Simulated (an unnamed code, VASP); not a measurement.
# HfCl2 (2H-HfCl2, 1 layer) in two plane-wave programs, part 2 of 2

One calculation is typed for both programs; each brings its own data sets. How far apart do they land? The structure shown is the end of the unnamed-code relaxation below.

VASP 6.6.1 and the unnamed code.

So far: The structure; the unnamed code: relaxation, PBE; VASP: single point, PBE.

## Step 3: VASP: single point, PBE (continued)

Level of this step: PBE; plane waves and PAW (Cl, Hf_pv) (VASP).

Numbers of over 12 decimals in the logs are rounded to 6 here.

From OUTCAR (step 3):

```text
ion  position               nearest neighbor table
   1  0.333  0.667  0.432-   3 2.60   3 2.60   3 2.60
   2  0.333  0.667  0.568-   3 2.60   3 2.60   3 2.60
   3  0.000  0.000  0.500-   1 2.60   1 2.60   1 2.60   2 2.60   2 2.60   2 2.60

  LATTYP: Found a hexagonal cell.
 ALAT       =     3.3482991245
 C/A-ratio  =     7.6183317295

 Subroutine GETGRP returns: Found 12 space group operations
 (whereof 12 operations were pure point group operations)

The static configuration has the point symmetry D_3h.

 Found     19 irreducible k-points:

   k-points           NKPTS =     19   k-points in BZ     NKDIM =     19   number of bands    NBANDS=     18

   dimension x,y,z NGX =    24 NGY =   24 NGZ =  192
   dimension x,y,z NGXF=    48 NGYF=   48 NGZF=  384

   ENCUT  =  500.0 eV  36.75 Ry    6.06 a.u.   6.10  6.10 46.51*2*pi/ulx,y,z

   NELECT =      24.0000    total number of electrons

 k-points in reciprocal lattice and weights: Automatic mesh
   0.00000000  0.00000000  0.00000000       0.007
   0.08333333  0.00000000  0.00000000       0.042
   0.16666667  0.00000000  0.00000000       0.042
   0.25000000  0.00000000  0.00000000       0.042
   0.33333333  0.00000000  0.00000000       0.042
   0.41666667  0.00000000  0.00000000       0.042
   0.50000000  0.00000000  0.00000000       0.021
   0.08333333  0.08333333  0.00000000       0.042
   0.16666667  0.08333333  0.00000000       0.083
[...]
0.33333333  0.25000000  0.00000000       0.083
   0.33333333  0.33333333  0.00000000       0.014

 dipolmoment           0.000000      0.000000     -0.000001 electrons x Angstroem

 average (electrostatic) potential at core
       1 -99.2744       2 -99.2743       3 -44.7121

 E-fermi :  -0.8672

 k-point     1 :       0.0000    0.0000    0.0000
  band No.  band energies     occupation
    ...
      8      -6.0348      2.00000
      9      -6.0348      2.00000
     10      -5.7998      2.00000
     11      -5.7998      2.00000
     12      -2.1510      2.00000
     13       0.0201      0.00000
     14       0.0201      0.00000
     15       0.4366      0.00000
     16       1.0247      0.00000
     17       1.0247      0.00000
    ...

 k-point     2 :       0.0833    0.0000    0.0000
  band No.  band energies     occupation
    ...
      8      -6.3379      2.00000
      9      -6.0377      2.00000
     10      -5.9752      2.00000
     11      -5.8846      2.00000
     12      -2.1280      2.00000
     13      -0.1211      0.00000
     14       0.1218      0.00000
     15       0.7996      0.00000
     16       0.9253      0.00000
     17       1.1340      0.00000
    ...

 k-point     3 :       0.1667    0.0000    0.0000
  band No.  band energies     occupation
    ...
      8      -7.0412      2.00000
      9      -6.3715      2.00000
     10      -6.1016      2.00000
     11      -6.0516      2.00000
     12      -2.1451      2.00000
     13      -0.2594      0.00001
     14       0.4432      0.00000
     15       0.8617      0.00000
     16       1.4013      0.00000
     17       1.5774      0.00000
    ...

  Total       -0.2516496     -0.2516496     -0.2675889     -0.0000000      0.0000000      0.0000000
  in kB       -1.6279597     -1.6279597     -1.7310730     -0.0000000      0.0000000      0.0000000
  external PRESSURE =      -1.6623308 kB  Pullay stress =       0.0000000 kB

  energy-cutoff  :      500.00
  volume of cell :      247.66
      direct lattice vectors                 reciprocal lattice vectors
     3.348299125  0.000000000  0.000000000     0.298659099  0.172430911  0.000000000
    -1.674149562  2.899712101  0.000000000     0.000000000  0.344861823  0.000000000
     0.000000000  0.000000000 25.508453460     0.000000000  0.000000000  0.039202690

 POSITION                                       TOTAL-FORCE (eV/Angst)
 -----------------------------------------------------------------------------------
     -0.00000      1.93314     11.02291        -0.000000      0.000000      0.066829
     -0.00000      1.93314     14.48555        -0.000000     -0.000000     -0.066829
      0.00000      0.00000     12.75422         0.000000     -0.000000     -0.000000
 -----------------------------------------------------------------------------------
    total drift:                                0.000000     -0.000000     -0.001032

  FREE ENERGIE OF THE ION-ELECTRON SYSTEM (eV)
  ---------------------------------------------------
  free  energy   TOTEN  =       -18.1765713549 eV

  energy  without entropy=      -18.1765684611  energy(sigma->0) =      -18.17656991

 vacuum level on the upper side and lower side of the slab         2.368         2.368

 total charge
# of ion       s       p       d       tot
------------------------------------------
    1        1.600   3.535   0.000   5.135
    2        1.600   3.535   0.000   5.135
    3        0.246   6.374   1.642   8.262
--------------------------------------------------
tot          3.446  13.443   1.642  18.531

[... 3 further parts left out ...]
```

Harder data sets than Hf_pv exist (the GW ones), and pressures, volumes and forces can shift noticeably with them.

## Step 4: Differences

Known differences besides the potentials themselves: the data sets hold 40 valence electrons in the unnamed code (on its default PAW (the set named soft_2) files) and 24 in VASP; the cutoff is 420 eV in the unnamed code and 500 eV in VASP; the unnamed code's pressure holds a Pulay correction, VASP's none. Total energies have different zeros and are not compared.

Both answers:

| quantity | unnamed code | VASP | difference |
| --- | --- | --- | --- |
| pressure (GPa) | 0.01 | -0.17 | +0.17 |
| gap on the k mesh (eV) | 1.055 | 1.056 | -0.001 |

Forces (eV/Å; atoms numbered as in POSCAR):

| atom | unnamed code x, y, z | VASP x, y, z |
| --- | --- | --- |
| Cl1 | 0.000, 0.000, -0.003 | 0.000, 0.000, 0.067 |
| Cl2 | 0.000, 0.000, 0.003 | 0.000, 0.000, -0.067 |
| Hf3 | 0.000, 0.000, 0.000 | 0.000, 0.000, 0.000 |

The forces differ by 33 meV/Å r.m.s., where the r.m.s. force is 0.002 eV/Å in the unnamed code and 0.032 eV/Å in VASP: the atoms lie near their places of rest in the unnamed code, so a percentage would say little (all taken over all components). A gap on the mesh is an upper bound, since the band edges may lie between its points; neither run holds spin-orbit coupling, which can move the band edges of a compound of Hf. Where the cell holds vacuum, a pressure given here is an average over it and none of the material.

## Step 5: Outcome

* r.m.s. force difference (single point, PBE): 33 meV/Å

In words: The r.m.s. force difference is 33 meV/Å (single point, PBE), beyond the 12 meV/Å picked in this series as the mark of a large difference. The data sets hold unlike numbers of valence electrons (40 in the unnamed code and 24 in VASP), so part of the differences may come from the potentials. What causes the difference of the single point, PBE pair stays open here. Such differences can come from data sets, numerical settings and the points named under the comparisons, not from the functional's error against experiment.

[Lines on the potential files, build, host, timing and source positions are cut from VASP's logs without a mark.]

[Logs are printed without paths, hosts, clocks, repeated set-up lines and the standing remarks that a program may print on its own settings, such as how far it seeks lower states.]

[Hosts, paths, dates, database ids (printed as entryN), source tags and the programs' standing remarks are cut or masked in the printed files.]

[VASP runs that did not converge can be left out without a line of their own.]
